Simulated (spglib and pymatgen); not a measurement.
# MgSn: one structure

A powder of MgSn is tetragonal.

Simulated powder pattern, Ag Kα, λ = 0.560885 Å (kinematic, ideal powder, no thermal factors, no anomalous dispersion; the 18 strongest lines at most, above 1 %, up to 2θ = 30°):

```tsv
2θ (°)	I/Imax (%)
7.61	33
9.66	38
12.30	100
13.67	38
15.24	14
15.66	22
18.08	15
19.38	14
20.53	24
20.85	9.6
21.70	8.6
23.02	34
24.75	13
24.95	13
26.62	9.1
26.81	4.5
27.54	4.7
28.62	3.6
```

### Question
What lattice and cell parameters give these lines?

### Answer
Centring P, a = b = 3.332 Å, c = 4.229 Å, α = β = γ = 90.00°. Lines: 7.61° (001), 9.66° (100), 12.30° (101), 13.67° (110), 15.24° (002), 15.66° (111), 18.08° (102), 19.38° (200), 20.53° (112), 20.85° (201), 21.70° (210), 23.02° (211), 24.75° (202), 24.95° (103), 26.62° (212), 26.81° (113), 27.54° (220), 28.62° (221). The structure behind the pattern has space group P4/mmm (No. 123); the lines alone need not fix it.

Structure: Materials Project mp-1094801, relaxed with DFT. (spglib and pymatgen; tolerance 0.01 Å.)
